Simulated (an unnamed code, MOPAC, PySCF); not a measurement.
Precursor series Nb OH-NH2. Isolated molecules, 0 K electronic values unless said otherwise. One relaxed conformer stands for each flexible species; it need not be the lowest.

Quantity: redistribution energy (mixed species minus the weighted end members), in kJ/mol. Semi-empirical values (MOPAC) are differences of heats of formation.

Level 1: frozen-core CCSD(T)/def2-TZVPP // PBE-D3(BJ)/def2-SVP (unnamed code)
Level 2: PBE-D3(BJ)/def2-TZVP // PBE-D3(BJ)/def2-SVP (PySCF)
Level 3: TPSSh-D3(BJ)/def2-TZVP // PBE-D3(BJ)/def2-SVP (PySCF)
Level 4: PM6 // PBE-D3(BJ)/def2-SVP (MOPAC)

```csv
species,level 1,level 2,level 3,level 4
1 of 5 OH replaced by NH2: [Nb(OH)4(NH2)],-7.81,-7.04,-7.80,-6.82
3 of 5 OH replaced by NH2: [Nb(OH)2(NH2)3],-15.32,-8.66,-12.49,-6.63
4 of 5 OH replaced by NH2: [Nb(OH)(NH2)4],-9.92,-10.58,-10.44,-16.87
2 of 5 OH replaced by NH2: [Nb(OH)3(NH2)2],-16.49,-13.04,-15.49,-4.63
```
